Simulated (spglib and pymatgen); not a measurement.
Simulated powder pattern, Co Kα, λ = 1.79026 Å (kinematic, ideal powder, no thermal factors, no anomalous dispersion; the 14 strongest lines at most, above 1 %, up to 2θ = 90°):

```json
[
 {"2θ (°)": "24.65", "I/Imax (%)": "46"},
 {"2θ (°)": "33.33", "I/Imax (%)": "7.7"},
 {"2θ (°)": "38.74", "I/Imax (%)": "63"},
 {"2θ (°)": "45.04", "I/Imax (%)": "5.4"},
 {"2θ (°)": "46.46", "I/Imax (%)": "100"},
 {"2θ (°)": "50.55", "I/Imax (%)": "17"},
 {"2θ (°)": "65.46", "I/Imax (%)": "27"},
 {"2θ (°)": "66.70", "I/Imax (%)": "2.5"},
 {"2θ (°)": "70.00", "I/Imax (%)": "3.2"},
 {"2θ (°)": "70.12", "I/Imax (%)": "11"},
 {"2θ (°)": "75.59", "I/Imax (%)": "24"},
 {"2θ (°)": "79.65", "I/Imax (%)": "1.9"},
 {"2θ (°)": "83.11", "I/Imax (%)": "12"},
 {"2θ (°)": "88.35", "I/Imax (%)": "8.9"}
]
```

Problem. Which structure gives this pattern?
A) GdInPd, P-62m (No. 189), a = b = 7.7052 Å, c = 3.8954 Å, α = β = 90.00°, γ = 120.00°
B) GdTlPd, P-62m (No. 189), a = b = 7.8102 Å, c = 3.8593 Å, α = β = 90.00°, γ = 120.00°
C) GdAlPd, P-62m (No. 189), a = b = 7.0885 Å, c = 4.1758 Å, α = β = 90.00°, γ = 120.00°
D) GdAl3Pd2, P6/mmm (No. 191), a = b = 5.3979 Å, c = 4.1930 Å, α = β = 90.00°, γ = 120.00°

Solution. D, GdAl3Pd2, P6/mmm (No. 191), a = b = 5.3979 Å, c = 4.1930 Å, α = β = 90.00°, γ = 120.00°

Other candidates: GdTlPd, DFT-relaxed, Materials Project mp-30692; GdInPd, DFT-relaxed, Materials Project mp-20224; GdAlPd, DFT-relaxed, Materials Project mp-20058.

The structure is the DFT-relaxed one (GGA, GGA+U or r2SCAN) of Materials Project entry mp-22505. (spglib and pymatgen; tolerance 0.01 Å.)
